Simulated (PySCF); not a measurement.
Gas-phase reaction: AlF2OH + 2 AlOF → 2 AlF2 + AlH + 3 O

Method: PySCF energies plus ideal-gas RRHO corrections (1 bar). S°(298 K) at PBE0/def2-TZVP differs from the NASA 1993 table for AlOF (+8 J/mol/K); whether the harmonic model or the table's entry is off was not settled. † marks an energy on the PBE0/def2-TZVP geometry and frequencies. CCSD(T) freezes the core. Open shells (unrestricted): AlF2 (multiplicity 2), O (multiplicity 3, electronic degeneracy 9); the rest are closed-shell singlets. Spin-orbit splitting is ignored; it lowers the true energy and changes the entropy of O. AlF2OH: computed as isolated molecules; such fragments, hydroxides, amides, oligomers or adducts are transient or little studied in the gas. CCSD(T) isn't extrapolated to the basis-set limit; its ΔH°(298 K) is 1518.3 kJ in def2-SVP and 1650.4 kJ in def2-TZVPP. The harmonic model lacks anharmonicity and excited electronic states, which grow with temperature; levels with a mode under 35 cm⁻¹ are left out. Warning, large T1 diagnostic: AlOF (CCSD(T)/def2-SVP†, CCSD(T)/def2-TZVPP†).

```json
[
 {"level": "CCSD(T)/def2-SVP†", "ΔE electronic, kJ": "1553", "ΔH°(298 K), kJ": "1518", "ΔS°(298 K), J/K": "414", "ΔG°(2000 K), kJ": "689"},
 {"level": "CCSD(T)/def2-TZVPP†", "ΔE electronic, kJ": "1685", "ΔH°(298 K), kJ": "1650", "ΔS°(298 K), J/K": "414", "ΔG°(2000 K), kJ": "822"},
 {"level": "PBE/def2-TZVP†", "ΔE electronic, kJ": "1795", "ΔH°(298 K), kJ": "1761", "ΔS°(298 K), J/K": "414", "ΔG°(2000 K), kJ": "932"},
 {"level": "PBE0/def2-QZVP†", "ΔE electronic, kJ": "1670", "ΔH°(298 K), kJ": "1635", "ΔS°(298 K), J/K": "414", "ΔG°(2000 K), kJ": "806"},
 {"level": "PBE0/def2-SVP†", "ΔE electronic, kJ": "1623", "ΔH°(298 K), kJ": "1588", "ΔS°(298 K), J/K": "414", "ΔG°(2000 K), kJ": "759"},
 {"level": "LDA/def2-TZVP†", "ΔE electronic, kJ": "2086", "ΔH°(298 K), kJ": "2052", "ΔS°(298 K), J/K": "414", "ΔG°(2000 K), kJ": "1223"},
 {"level": "ωB97X-V/def2-TZVP†", "ΔE electronic, kJ": "1709", "ΔH°(298 K), kJ": "1674", "ΔS°(298 K), J/K": "414", "ΔG°(2000 K), kJ": "846"}
]
```
ΔH° is lowest at CCSD(T)/def2-SVP† and highest at LDA/def2-TZVP†. No reference value is set beside these.
